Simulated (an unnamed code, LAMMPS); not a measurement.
# Relaxing a frame of liquid (Rb,Cs)F from 760 K (72 atoms), part 3 of 3

How does a frame of liquid (Rb,Cs)F from 760 K (72 atoms) relax, and what do bonds, charges and levels look like afterwards?

unnamed code; Kohn-Sham DFT, revPBE, PAW (set soft_2), plane waves.

The cell: 18 Rb, 18 Cs and 36 F. The network of bonds at the start is that of the classical potential that made the cell. The ion parameters were fitted for water, not for melts. Only the Γ point is sampled, in a cell whose shortest periodic width is 13 Å. Spin–orbit coupling is left out.

So far, density (g/cm³): step 5 (structure statistics after relaxation) 3.26.

## Step 6: Single point at the relaxed geometry

One more single point at the end of the walk gives the fuller output and checks the residual forces.

File input.yaml:

```yaml
crystal:
  lattice:
    - [13.40131, -0.21668, -0.08395]
    - [-0.21668, 13.52988, 0.09025]
    - [-0.08395, 0.09025, 12.97627]
  atoms:
    - { symbol: Rb, position: [0.60065, 0.55813, 0.34747] }
    - { symbol: Rb, position: [0.72983, 0.85544, 0.4579] }
    - { symbol: Rb, position: [0.99249, 0.32965, 0.73446] }
    - { symbol: Rb, position: [0.97526, 0.88847, 0.04149] }
    - { symbol: Rb, position: [0.95441, 0.99022, 0.67982] }
    - { symbol: Rb, position: [0.72112, 0.43933, 0.86467] }
    - { symbol: Rb, position: [0.65167, 0.94459, 0.181] }
    - { symbol: Rb, position: [0.30788, 0.18476, 0.65246] }
    - { symbol: Rb, position: [0.90791, 0.04697, 0.31236] }
    - { symbol: Rb, position: [0.75133, 0.14323, 0.56816] }
    - { symbol: Rb, position: [0.31509, 0.42307, 0.83315] }
    - { symbol: Rb, position: [0.78967, 0.67618, 0.13035] }
    - { symbol: Rb, position: [0.00764, 0.7415, 0.33513] }
    - { symbol: Rb, position: [0.27362, 0.99485, 0.21786] }
    - { symbol: Rb, position: [0.85286, 0.18042, 0.96899] }
    - { symbol: Rb, position: [0.48102, 0.64616, 0.99856] }
    - { symbol: Rb, position: [0.16442, 0.04616, 0.87475] }
    - { symbol: Rb, position: [0.39006, 0.73156, 0.3894] }
    - { symbol: Cs, position: [0.01173, 0.59067, 0.90612] }
    - { symbol: Cs, position: [0.56148, 0.3644, 0.59702] }
    - { symbol: Cs, position: [0.49335, 0.16878, 0.9713] }
    - { symbol: Cs, position: [0.49346, 0.94419, 0.65388] }
    - { symbol: Cs, position: [0.12471, 0.25372, 0.05517] }
    - { symbol: Cs, position: [0.69437, 0.84766, 0.8858] }
    - { symbol: Cs, position: [0.09742, 0.25337, 0.41188] }
    - { symbol: Cs, position: [0.9746, 0.45519, 0.19339] }
    - { symbol: Cs, position: [0.36875, 0.40332, 0.31223] }
    - { symbol: Cs, position: [0.17862, 0.55387, 0.56084] }
    - { symbol: Cs, position: [0.71931, 0.286, 0.22636] }
    - { symbol: Cs, position: [0.51325, 0.64568, 0.65796] }
    - { symbol: Cs, position: [0.49629, 0.10784, 0.38157] }
    - { symbol: Cs, position: [0.87302, 0.71906, 0.6785] }
    - { symbol: Cs, position: [0.26007, 0.78433, 0.80298] }
    - { symbol: Cs, position: [0.85222, 0.48457, 0.49765] }
    - { symbol: Cs, position: [0.18911, 0.91419, 0.51134] }
    - { symbol: Cs, position: [0.22108, 0.62763, 0.14965] }
    - { symbol: F, position: [0.19003, 0.40744, 0.19085] }
    - { symbol: F, position: [0.19807, 0.35361, 0.64837] }
    - { symbol: F, position: [0.94978, 0.23563, 0.22723] }
    - { symbol: F, position: [0.95336, 0.12781, 0.51122] }
    - { symbol: F, position: [0.2987, 0.22484, 0.89185] }
    - { symbol: F, position: [0.77621, 0.33661, 0.65709] }
    - { symbol: F, position: [0.79393, 0.64199, 0.89691] }
    - { symbol: F, position: [0.9905, 0.54252, 0.68236] }
    - { symbol: F, position: [0.43074, 0.59391, 0.21516] }
    - { symbol: F, position: [0.77363, 0.5044, 0.25923] }
    - { symbol: F, position: [0.61981, 0.76934, 0.08237] }
    - { symbol: F, position: [0.79252, 0.99201, 0.02526] }
    - { symbol: F, position: [0.03643, 0.53956, 0.39335] }
    - { symbol: F, position: [0.30671, 0.74165, 0.5906] }
    - { symbol: F, position: [0.21542, 0.8109, 0.30505] }
    - { symbol: F, position: [0.51189, 0.15814, 0.61388] }
    - { symbol: F, position: [0.56798, 0.33881, 0.36936] }
    - { symbol: F, position: [0.48722, 0.78969, 0.82539] }
    - { symbol: F, position: [0.00225, 0.68193, 0.11714] }
    - { symbol: F, position: [0.52343, 0.88297, 0.43854] }
    - { symbol: F, position: [0.04632, 0.85813, 0.84116] }
    - { symbol: F, position: [0.67654, 0.28115, 2.0e-05] }
    - { symbol: F, position: [0.27164, 0.59953, 0.93106] }
    - { symbol: F, position: [0.12281, 0.03124, 0.0845] }
    - { symbol: F, position: [0.27639, 0.99221, 0.70685] }
    - { symbol: F, position: [0.83777, 0.84666, 0.26604] }
    - { symbol: F, position: [0.74607, 0.94121, 0.66116] }
    - { symbol: F, position: [0.43071, 0.53252, 0.48303] }
    - { symbol: F, position: [0.9623, 0.37947, 0.94695] }
    - { symbol: F, position: [0.46676, 0.05982, 0.15735] }
    - { symbol: F, position: [0.51686, 0.47267, 0.80007] }
    - { symbol: F, position: [0.70815, 0.6471, 0.5265] }
    - { symbol: F, position: [0.25969, 0.11502, 0.40441] }
    - { symbol: F, position: [0.97972, 0.83958, 0.52402] }
    - { symbol: F, position: [0.71477, 0.07972, 0.35794] }
    - { symbol: F, position: [0.99386, 0.14063, 0.82126] }
kpoints:
  mp_grid: { grid: [1, 1, 1] }
hamiltonian:
  xc: revpbe
scf:
  occupations: { method: fixed }
output:
  forces: true
  stress: true
  populations: intrinsic
  dos:
    method: { smearing: { sigma: 0.15 } }
    de: 0.1
    projected: { site_lists: { Cs: [Cs], F: [F], Rb: [Rb] } }
  eigenvalues: true
  write_density: true
  write_potential: true
  volumetric_format: npy
```

The run is started by

```console
$ dft run input.yaml --threads 4 --pin off --max-ram 8192MiB --backend cpu --events-out ev --progress --plain --runs-dir out
```

Numbers of over 12 decimals in the logs are rounded to 6 here.

The program printed:

```text
[...]
Crystal: 72 atoms, lattice volume = 2352.022 Å³
Basis set: ecut = 420 eV, 45995 PW (Γ), exchange–correlation on 180×192×180 points (8 copies of the dense FFT grid, shifted against one another)
Bands: 360, of which v1, the nominal top of the filled ones, is band 288 counted from 1 (287 counted from 0)
Symmetry: 1 space group operations
[...]
k-points: 1
[...]
SCF iter   1: F=—  HF=-190336.886752 eV  |F-HF|=—  |Δ(HF+E_count)|=         —  Δρ=2.71e-3  dr2=2.03e-1  ethr=1.77e-3  ⟨swp⟩=5.0  Hψ=1278  notcnv=0  defer=68
[...]
SCF iter   9: F=-190336.851269 eV  HF=-190336.851269 eV  |F-HF|=1.63e-8  |Δ(HF+E_count)|=   4.56e-8  Δρ=1.45e-6  dr2=3.74e-8  ethr=1.74e-11  ⟨swp⟩=22.0  Hψ=3734  notcnv=0
SCF 1 converged in 9 iterations: F = -190336.851269 eV  dr2 = 3.74e-8
[...]
WARN: The input density's exchange-correlation potential varies sharply where the density is thin. Do not read a vacuum level from v_tot or v_xc, or from such a field of the output density. On a cell that repeats whose density bears no net charge and no dipole along the vacuum's axis use v_es (v_loc + v_h of the components); [...]
SCF converged after 9 iterations
Free energy (F): -190336.851269 eV
[...]
Internal energy: -190336.851269 eV  (E = F + TS)
E sigma→0 (E₀):  -190336.851269 eV
Fermi energy:    0.918040 eV
[...]
--- Forces (eV/Å), atoms counted from 1 ---
  atom   1  Rb     0.00119751     0.00484846     0.00763302
  atom   2  Rb    -0.00086146    -0.00683704     0.00582374
  atom   3  Rb     0.00364507    -0.00874376    -0.00214250
  atom   4  Rb    -0.00496114    -0.00273261     0.00364888
  atom   5  Rb    -0.00251570     0.00887521     0.00519574
  atom   6  Rb     0.00862885    -0.00614997    -0.01351079
  atom   7  Rb     0.00639440     0.00134958    -0.00284269
  atom   8  Rb    -0.01086211    -0.00173954     0.00534973
  atom   9  Rb     0.00587815     0.00059368    -0.00257898
  atom  10  Rb    -0.01392710     0.00120355     0.01202472
  atom  11  Rb    -0.00473421    -0.00025187    -0.00849699
  atom  12  Rb     0.00798806    -0.00181781    -0.01366766
  atom  13  Rb     0.00041672    -0.00077945    -0.00520502
  atom  14  Rb    -0.00443784     0.00000386    -0.00159962
[...]
atom  71  F     -0.00293749     0.00077464     0.00591753
  atom  72  F      0.00243538     0.00454583     0.00395438
  max |Σ_I F_I| component: 2.53e-5 eV/Å
--- Stress (GPa, compression-positive) ---
        0.014313      -0.017637       0.013784
       -0.017637       0.009420      -0.013913
        0.013784      -0.013913      -0.026553
  P = ⅓ Tr σ = -0.0009 GPa (-0.009 kbar)
--- Band table (eV) ---
[...]
--- intrinsic populations: 72 sites ---
  site symbol       q [e]
     0     Rb      8.1359
     1     Rb      8.1358
     2     Rb      8.1346
[...]
71      F      7.8874
  spilling = -0.000000 (of n_electrons = 576.000000)
```

Wall time 34 s (4 threads of Arm Neoverse V2, shared host); peak memory 2.7 GiB; 2.1 min of CPU time.

The program notes that the exchange-correlation potential is rough where the density is thin.

The run gave:

```
free energy                                      : -190336.8513 eV
free energy per atom                             : -2643.5674 eV/atom
SCF cycles                                       : 9
pressure                                         : -0.0009403 GPa
r.m.s. force component                           : 0.0058 eV/Å
longest force                                    : 0.02277 eV/Å
Fermi energy                                     : 0.918 eV
gap (highest filled to lowest empty level) : 4.549 eV
```

Intrinsic-atomic-orbital charges by element and coordination:

| element | coordination | atoms | mean charge (e) | spread | least | most |
| --- | --- | --- | --- | --- | --- | --- |
| Cs | all | 18 | 0.914 | 0.0074 | 0.899 | 0.935 |
| Cs | 3 | 2 | 0.926 | 0.009 | 0.917 | 0.935 |
| Cs | 4 | 2 | 0.917 | 0.0047 | 0.912 | 0.921 |
| Cs | 5 | 12 | 0.914 | 0.0039 | 0.907 | 0.919 |
| Cs | 6 | 2 | 0.902 | 0.0029 | 0.899 | 0.905 |
| F | all | 36 | -0.892 | 0.0054 | -0.907 | -0.877 |
| F | 4 | 15 | -0.893 | 0.0054 | -0.907 | -0.887 |
| F | 5 | 18 | -0.892 | 0.0051 | -0.9 | -0.877 |
| F | 6 | 3 | -0.886 | 0.0012 | -0.888 | -0.885 |
| Rb | all | 18 | 0.871 | 0.0055 | 0.863 | 0.880 |
| Rb | 4 | 8 | 0.876 | 0.0032 | 0.869 | 0.880 |
| Rb | 5 | 10 | 0.866 | 0.0027 | 0.863 | 0.872 |

Density of states as counts of states in windows of 1 eV (from the Fermi level), total and the larger projections:

| from (eV) | to (eV) | total | F p | Rb p | Cs p |
| --- | --- | --- | --- | --- | --- |
| -14 | -9 | 0.0 | 0.0 | 0.0 | 0.0 |
| -9 | -8 | 65.1 | 0.6 | 63.9 | 0.2 |
| -8 | -7 | 42.9 | 0.4 | 42.2 | 0.1 |
| -7 | -6 | 14.9 | 0.3 | 0.1 | 14.4 |
| -6 | -5 | 93.0 | 1.8 | 0.3 | 90.1 |
| -5 | -1 | 0.0 | 0.0 | 0.0 | 0.0 |
| -1 | 0 | 198.6 | 190.6 | 0.8 | 1.9 |
| 0 | 1 | 17.4 | 16.7 | 0.1 | 0.3 |
| 1 | 4 | 0.0 | 0.0 | 0.0 | 0.0 |
| 4 | 5 | 2.0 | 0.0 | 0.0 | 0.0 |

With fixed occupations the program's Fermi level is the highest filled level; weight inside the gap is the broadening of levels at its edges.

Between -25 and -14 eV lie 144 more states.

The levels nearest the highest filled one (over half full), pooled over k-points and spins:

| level less the highest filled one (eV) | occupation |
| --- | --- |
| -0.0709 | 2 |
| -0.0575 | 2 |
| -0.0471 | 2 |
| -0.0323 | 2 |
| -0.0307 | 2 |
| 0 | 2 |
| 4.55 | 0 |
| 5.48 | 0 |
| 5.50 | 0 |
| 5.62 | 0 |
| 5.76 | 0 |
| 5.86 | 0 |

Electrostatic potential energy in the bc plane at fractional x = 0.002, with atoms of Rb and Cs and F within 0.2 Å of it. With pseudopotentials it is smooth inside the atoms' cores, unlike the true potential.

Ten even steps from '0' (-38 eV) to '9' (8 eV), each cell a mean:
```
99999999999998579998644468999998766789
99999999999998569997434435899999999999
99999999999999999997434435899999999999
99993128999999999998643457899999669999
99982017998655789999988888999999899999
88999789985000278999999999999999999988
46899999984000068997448999999999999864
04789999987422589993005999999999998730
46899999998888899998558999999999999864
88999999999999999999999999999999999988
99999999999999999999999999999984379999
99997799999999999999999999999972149999
99999999988899999999999999999998799999
99999999888889999998679999888899999999
99999998888889999996248998621368999999
88889999988999999999889997100027899999
88888999999999998899999997300037899998
88889999999999875557899998865678999999
99999999989999743334689999999999999999
99999999999998743433689998899999999999
99999999999999864445799961049999888899
99999999999999988788999961049998533579
99999999999999999999999998899986100158
99999999999999999999888899999987200168
```
Columns run along b (13.5 Å; values clipped at the 3rd and 97th percentile), rows up along c (13.0 Å). Atoms in or near the plane, at fractional coordinates: Rb at (0.33, 0.73), Rb at (0.74, 0.34), Cs at (0.59, 0.91), F at (0.54, 0.68), F at (0.68, 0.12), F at (0.14, 0.82).

Valence density in the bc plane at fractional x = 0.002, with atoms of Rb and Cs and F within 0.2 Å of it. It is the smooth field of the valence electrons, not physical close to the nuclei.

Ten steps, logarithmic in the rise over the least value, from '0' (0.00 × 1e0 e/Å³) to '9' (9.06 × 1e0 e/Å³), each cell a mean:
```
00000000000125654212345542100001344320
00000000000135664213554454200001111100
00023432100012332113553454200013432100
00147985200111110002455543100124664200
00248985212454320001123221000023543100
22124553125666641012222100000001111122
54211110125666642125775200000000001245
65310000013566431137997310000000001356
54210000001222110125774200000000001245
21111100000000000001221000000123321112
00123431000000000000000000000257863100
00135542100000000000000000000258973100
00124432111100000011221000000135542000
00011111222210000124653100122211110000
00000001222210000136774212456542000000
11110000111100000124543114666663100000
12211001111000011221111013566653100000
01110012343110234443210001345431000000
00000013454211355555310001111100000000
00000002332111355455421134531000000000
00000000111001245554311269974100122100
00000000000000112322101269974112455431
00000000011000000000000134532124666642
00000000000012321000122211100014566642
```
Columns run along b (13.5 Å), rows up along c (13.0 Å). Atoms in or near the plane, at fractional coordinates: Rb at (0.33, 0.73), Rb at (0.74, 0.34), Cs at (0.59, 0.91), F at (0.54, 0.68), F at (0.68, 0.12), F at (0.14, 0.82).

Mean intrinsic-atomic-orbital charges: Cs +0.91, F -0.89, Rb +0.87 e.

The surroundings of Cs31, which has 6 bonded neighbours where the commonest count for Cs is 5, nearest first, numbered as they follow in the input and with coordinates relative to it.

| atom | x | y | z | distance (Å) | bonds | intrinsic-atomic-orbital charge (e) |
| --- | --- | --- | --- | --- | --- | --- |
| Cs31 | 0.00 | 0.00 | 0.00 | 0.00 | 6 | 0.91 |
| F71 | 2.94 | -0.43 | -0.33 | 2.99 | 6 | -0.89 |
| F66 | -0.37 | -0.66 | -2.91 | 3.01 | 4 | -0.90 |
| F52 | 0.18 | 0.70 | 3.02 | 3.10 | 5 | -0.90 |
| F56 | 0.41 | -3.04 | 0.72 | 3.15 | 4 | -0.89 |
| F69 | -3.17 | 0.15 | 0.32 | 3.19 | 4 | -0.89 |
| F53 | 0.91 | 3.11 | -0.14 | 3.24 | 5 | -0.90 |
| Rb14 | -2.95 | -1.50 | -2.12 | 3.92 | 4 | 0.88 |
| Rb7 | 2.13 | -2.26 | -2.63 | 4.07 | 5 | 0.87 |
| Cs22 | -0.03 | -2.19 | 3.52 | 4.14 | 5 | 0.91 |
| Rb10 | 3.39 | 0.44 | 2.40 | 4.18 | 5 | 0.87 |
| Cs29 | 2.96 | 2.35 | -2.02 | 4.29 | 5 | 0.91 |

The column of bonds counts only the pairs F-Cs within 3.52 Å, F-Rb within 3.38 Å; other neighbours, such as metal atoms beside each other in a compound, aren't counted, and periodic images can show an atom twice.

## Step 7: With scf.algorithm = "density_mixing" and total_charge = 1

Changed here: scf.algorithm = "density_mixing" and total_charge = 1.

File input.yaml:

```yaml
crystal:
  lattice:
    - [13.1917, 0.0, 0.0]
    - [0.0, 13.1917, 0.0]
    - [0.0, 0.0, 13.1917]
  atoms:
    [... the 72 atom lines of step 3 ...]
kpoints:
  mp_grid: { grid: [1, 1, 1] }
hamiltonian:
  xc: revpbe
scf:
  occupations: { method: fixed }
  algorithm: density_mixing
output:
  forces: true
  stress: true
  populations: intrinsic
  dos:
    method: { smearing: { sigma: 0.15 } }
    de: 0.1
    projected: { site_lists: { Cs: [Cs], F: [F], Rb: [Rb] } }
  eigenvalues: true
total_charge: 1
```

The program printed:

```text
Error: inconsistent input (scf.occupations.method, magnetization): a σ = 0 step fill (method: fixed, or a smearing width below the step floor) cannot realise an odd electron count (575) without a locked total moment — the per-k integer fill puts the same N_el/2 bands in each spin channel; [...]
```

It took 0.14 s on 4 threads; peak memory 0.089 GiB.

The run ended with an error.

The program's message: “Error: inconsistent input (scf.occupations.method, magnetization): a σ = 0 step fill (method: fixed, or a smearing width below the step floor) cannot realise an odd electron count (575) without a lock …”

Runs without a result: scf.algorithm = "density_mixing" and total_charge = 1 (refused).

## Step 8: Outcome

```json
{
  "energy change in the relaxation": "-92.21 meV/atom",
  "r.m.s. displacement": "0.93 Å",
  "largest displacement": "2.236 Å",
  "free energy per atom": "-2643.5674 eV/atom",
  "pressure": "-0.0009403 GPa",
  "r.m.s. force component": "0.0058 eV/Å",
  "gap (highest filled to lowest empty level)": "4.549 eV",
  "wall time of the 3 DFT runs": "12 min"
}
```

Relaxation lowers the energy by 92.2 meV/atom and moves atoms by 0.93 Å r.m.s.; the r.m.s. force component goes from 0.36 to 0.0058 eV/Å, the pressure goes from 1.7 to -9.4e-4 GPa, and the gap from 3.70 to 4.55 eV. Displacements are taken in the final cell, so they leave out its strain. By the final cutoffs 21 of 164 bonded pairs parted and 25 joined. The cell grew by 2.5 % in volume. From the first step to the last the energy fell by 6.639 eV, across changes of basis, and the largest move was 2.24 Å (F48). The F-Cs bonds change most in mean length: from 2.946 Å (spread 0.230) to 3.046 Å (spread 0.142), and their number from 85 to 86. With the cutoffs above, 67 % of Cs atoms have 5, 50 % of F atoms have 5 and 56 % of Rb atoms have 5 bonded neighbours. Between filled and empty levels lie 4.55 eV (at Γ alone); a semilocal functional tends to put such gaps too low. In a disordered cell it changes from sample to sample and from frame to frame.

**Limits.** The network of bonds at the start is that of the classical potential that made the cell; in DFT 21 of its 164 bonded pairs passed out of the cutoffs and 25 came within them.

[Logs are printed without paths, hosts, clocks, repeated set-up lines and the standing remarks that a program may print on its own settings, such as how far it seeks lower states.]

[Hosts, paths, dates, database ids (printed as entryN), source tags and the programs' standing remarks are cut or masked in the printed files.]
